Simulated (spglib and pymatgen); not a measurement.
```
NbReSi
1.0
   -3.49417     5.79181     3.35510
    3.49417    -5.79181     3.35510
    3.49417     5.79181    -3.35510
Nb Si Re
6 6 6
Cartesian
  1.74708   3.51910  -1.40552
  1.74708   2.27270   1.94958
  1.74709   8.25888  -1.43142
  1.74708  -2.46708   1.92368
  1.74708   5.82609   2.74051
 -1.74708   5.75752   2.74051
  1.74709   6.08174   0.05308
  1.74708  -0.28994   3.40818
  0.02460   3.84715   3.31242
  3.46957   1.94466  -0.04268
  3.46957   3.84715   3.31242
  3.51877  -3.84715   3.31242
  3.49417   0.00000   1.64930
  0.00000   0.00000   1.64930
  0.23502   1.46405   4.17562
  3.25915   4.32775   0.82052
 -0.23502   7.25586   0.82052
  0.23502   4.32775   0.82052
```

Problem. Compute the reciprocal basis b1, b2, b3 (a_i·b_j = 2π δ_ij).

Solution. rows in 1/Å:
```
0.0000  0.5424  0.9364
0.8991  0.0000  0.9364
0.8991  0.5424  0.0000
```

Zone volume 0.9133 Å⁻³.

Problem. How many irreducible k-points remain of a Γ-centred 9×9×9 mesh, with time reversal?

Solution. 125 of 729.

Problem. Which high-symmetry points and path would a band plot use?

Solution. One answer among several that fit: the path of Hinuma et al. (seekpath, lattice type oI3): Γ–X, X–F_0, Σ_0–Γ, Γ–Λ_0, G_0–X, Γ–R, R–W, W–S, S–Γ, Γ–T, T–W.

```
point       k1       k2       k3
-----  -------  -------  -------
Γ       0.0000   0.0000   0.0000
X       0.5000  -0.5000   0.5000
F_0     0.3410  -0.3410   0.6590
Σ_0    -0.3410   0.3410   0.3410
Λ_0     0.3339   0.3339  -0.3339
G_0     0.6661  -0.3339   0.3339
R       0.0000   0.5000   0.0000
W       0.2500   0.2500   0.2500
S       0.5000   0.0000   0.0000
T       0.0000   0.0000   0.5000
```

The structure is the DFT-relaxed one (GGA, GGA+U or r2SCAN) of Materials Project entry mp-1189470. (spglib and pymatgen; tolerance 0.01 Å.)
